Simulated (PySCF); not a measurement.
The numbers are results of PBE-D3(BJ)/def2-TZVP // B3LYP-D3(BJ)/def2-TZVP in PySCF 2.14.0, not measurements. Gas-phase values, no solvent. One relaxed conformer stands for a flexible species; it need not be the lowest. Excitations are Tamm–Dancoff values on a coarser integration grid. The basis has no diffuse functions, so Rydberg states are missing or too high.

Reference species (SMILES): `C(S)#C` (neutral, multiplicity 1).

```json
{
  "T1 excitation (TDA)": "4.26 eV",
  "LUMO": "-1.30 eV"
}
```

Changed species: `C(OC)(S)=O` (C–O–C–S torsion 180°, O–C–S–H torsion 0°) (X = methoxycarbonyl; the reference has X = ethynyl).

Task: Give the shifts of the T1 excitation (TDA) and LUMO.

Result: the T1 excitation (TDA) goes up by 1.01 eV, to 5.27 eV; the LUMO rises by 0.31 eV, to -0.99 eV.
